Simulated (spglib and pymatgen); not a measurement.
BiPd2Pb in Cmc2₁

```cif
data_Bi8Pb8Pd16
_chemical_formula_sum 'Bi8 Pd16 Pb8'
_space_group_name_H-M_alt 'Cmc21'
_space_group_IT_number 36
_space_group_name_Hall 'C 2c -2'
_cell_length_a 8.72864
_cell_length_b 7.29218
_cell_length_c 10.65967
_cell_angle_alpha 90.000
_cell_angle_beta 90.000
_cell_angle_gamma 90.000
loop_
_atom_site_label
_atom_site_type_symbol
_atom_site_symmetry_multiplicity
_atom_site_Wyckoff_symbol
_atom_site_fract_x
_atom_site_fract_y
_atom_site_fract_z
_atom_site_occupancy
Bi1 Bi 8 b 0.27453 0.12272 0.28686 1
Pd1 Pd 8 b 0.24526 0.37829 0.06437 1
Pd2 Pd 4 a 0.00000 0.08294 0.73351 1
Pd3 Pd 4 a 0.00000 0.32738 0.23780 1
Pb1 Pb 4 a 0.00000 0.12093 0.00219 1
Pb2 Pb 4 a 0.00000 0.63457 0.00805 1
```

Do the factor-group analysis of the Γ-point phonons.

Point group mm2, 16 atoms in the primitive cell, 48 modes. Γ = 14A1 + 10A2 + 10B1 + 14B2. Acoustic: A1 + B1 + B2. IR active: 13A1 + 9B1 + 13B2. Raman active: 13A1 + 10A2 + 9B1 + 13B2. Silent: none. (Labels as in phonopy's character tables, standard setting.)

Coordinates from mp-568476 of the Materials Project (computed, not measured). Worked out with spglib and pymatgen to 0.01 Å.
